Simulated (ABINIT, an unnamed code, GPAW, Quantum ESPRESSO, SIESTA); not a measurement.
# One structure in several programs: CdPbF6 (P1, 8 atoms in the cell)

Self-consistent single point.

```
CdPbF6
1.0
    2.64395     1.52649     5.11194
   -2.64395     1.52649     5.11194
    0.00000    -3.05297     5.11194
Cd Pb F
1 1 6
Direct
  0.50875   0.50116   0.49611
  0.00110   0.99800   0.00216
  0.23730   0.60887   0.91307
  0.75486   0.39240   0.08758
  0.91460   0.24163   0.60508
  0.07982   0.75804   0.40344
  0.60308   0.91667   0.23472
  0.40049   0.08322   0.75784
```

Shared settings, as the unnamed code writes them: kpoints.mp_grid.grid = 2 2 2; scf.occupations.method = fermi_dirac; scf.occupations.width = 0.0007 Ry. Potentials and cutoffs stand in the table.

| code | model | pressure (GPa) | largest force (eV/Å) | gap on the mesh (eV) | cutoff |
|---|---|---|---|---|---|
| unnamed code | LDA (PW92), PAW files made with PBE | -4.34 | 0.345 | 2.255 | 30.9 Ry |
| ABINIT | LDA (PW92), PAW (JTH v2.0 LDA PAW) | -4.21 | 0.344 | 2.206 | 24 Ha |
| GPAW | LDA (Perdew-Wang 92), GPAW PAW datasets LDA (gpaw-data 1.0.1) | – | 0.386 | 2.253 | 900 eV |
| SIESTA | LDA PW92, numerical atomic orbitals TZP, PseudoDojo LDA standard norm-conserving potentials (rewritten from UPF to PSML) | -6.73 | 0.414 | 2.186 | grid 400 Ry |
| Quantum ESPRESSO | LDA (PZ), GBRV 1.5 ultrasoft (LDA) pseudopotentials | -4.25 | 0.358 | 2.193 | 40 Ry |

Size of the force on each atom (eV/Å): Sizes of forces hide their directions.

```tsv
code	Cd1	Pb2	F3	F4	F5	F6	F7	F8
unnamed code	0.345	0.219	0.210	0.147	0.170	0.331	0.193	0.322
ABINIT	0.344	0.217	0.233	0.166	0.158	0.325	0.186	0.312
GPAW	0.342	0.211	0.168	0.158	0.248	0.384	0.265	0.386
SIESTA	0.372	0.252	0.414	0.300	0.096	0.288	0.131	0.233
Quantum ESPRESSO	0.358	0.214	0.158	0.120	0.214	0.339	0.225	0.343
```

A dash marks a value that a program does not give, or that is left out as unsure.

Gaps are read on the mesh.

On the unnamed code's run: spin-orbit coupling is off.

The spread over the programs that give each value: pressure within 2.52 GPa; largest force within 0.070 eV/Å; gap on the mesh within 0.069 eV.

SIESTA uses small atom-centred bases, whose incompleteness enters pressures, forces and empty levels differently from a plane-wave cutoff. The unnamed code's pressure is given at a fixed set of plane waves, as the other plane-wave codes print theirs; with its correction for the finite basis it is -3.81 GPa (the shift of 0.53 GPa shows how far the cutoff is from converged). The pressure of GPAW is left out: its cutoff lies under the one at which its stress was checked. The same LDA comes in different parametrisations, which differ slightly. In the pressure, SIESTA (by 2.48) lies more than 1 GPa from the median of the plane-wave programs. In the force vectors, SIESTA (by 0.280) lies more than 0.08 eV/Å from the median of the plane-wave programs.

On the base mesh (3 3 3) the same programs gave: the unnamed code pressure -4.39 GPa, gap on the mesh 2.261 eV; Quantum ESPRESSO pressure -4.30 GPa, gap on the mesh 2.199 eV; ABINIT pressure -4.25 GPa, gap on the mesh 2.212 eV; GPAW gap on the mesh 2.258 eV; SIESTA pressure -6.84 GPa, gap on the mesh 2.192 eV.

The starting cell comes from a database of computed structures (which also holds hypothetical and non-ambient phases and stackings), without a prior relaxation at this level. Its atoms were displaced at random from the sites of space group no. 148.

Left out of this page: CP2K (on another mesh).

Keys are those of the unnamed code.
